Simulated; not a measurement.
A run for the program: R-r2SCAN/def2-TZVPP on NaH, a point of a bond scan (R = 1.882 Å).

Input for the program:
```yaml
crystal:
  periodic: [false, false, false]
  atoms:
    - {symbol: Na, position_ang: [-0.00000000, -0.00000000, -0.15682912]}
    - {symbol: H, position_ang: [0.00000000, 0.00000000, 1.72512030]}
basis:
  gaussian:
    orbitals: def2-TZVPP
    pivot_positions_ang: [[-0.00000000, -0.00000000, -0.15682912], [0.00000000, 0.00000000, 1.72512030]]
hamiltonian:
  xc: {name: r2SCAN}
scf: {lower_state_search: off}
output: {orbitals: {seedname: ./end}}
```

Output:

```
WARN dft: RAYON_NUM_THREADS=2 ignored (pool sized by the plan → 2); use --threads N
Functional definition: r2SCAN
these checks for a lower state are left out or cut short: stability, starts, cluster_reference, orbital_swaps, neighbouring_geometries, increment
integrals: 0.01 GiB planned
336 factors; their error is unknown
mean field: 0.10 GiB planned
mean field evaluation 1: about -4428.9731 eV, gradient 1.6e1 eV
mean field evaluation 2: about -4426.1008 eV, gradient 2.2e1 eV
mean field evaluation 4: about -4430.3845 eV, gradient 7.3e-1 eV
mean field evaluation 8: about -4430.3838 eV, gradient 1.4e-2 eV
mean field evaluation 16: about -4430.3838 eV, gradient 9.3e-7 eV
mean field -4430.38382731 eV, -162.8136026315 hartree, gradient 9.3e-7 eV, S^2 0.000000; 0 other end points of the search recorded, 0 dependent functions left out
reference -4430.38384162 eV, -162.8136031575 hartree; 6, 6 occupied and 40, 40 virtual orbitals, 336 factors
Total energy: -4430.38384162 eV, -162.8136031575 hartree
Checks for a lower state left out: stability, starts, cluster_reference, orbital_swaps, neighbouring_geometries, increment
```

The run converged.

Cost: about 0.6 core-seconds (a rough figure).
